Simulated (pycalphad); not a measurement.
CALPHAD calculation (pycalphad, COST 507 light-alloy database (1999)), 1 atm. The data set is of 1999 and partly superseded. Amounts are mole fractions of atoms.

### Question
Give the equilibrium state of Mg-1.568Cu-7.464Al (wt.%) at 577 °C.

### Answer
hcp, fraction 0.542, with 0.01 Cu, 3.3 Al wt.%; liquid, fraction 0.458, with 3.4 Cu, 12.2 Al wt.%.

### Question
Give the equilibrium state of Mg-1.568Cu-7.464Al (wt.%) at 417 °C.

### Answer
hcp, fraction 0.968, with <0.01 Cu, 6.2 Al wt.%; QPHASE, fraction 0.032, with 36.3 Cu, 36.0 Al wt.%.

Database names, with the compositions (at.%) that they take in these runs: QPHASE: Al 44 Mg 38 Cu 19.
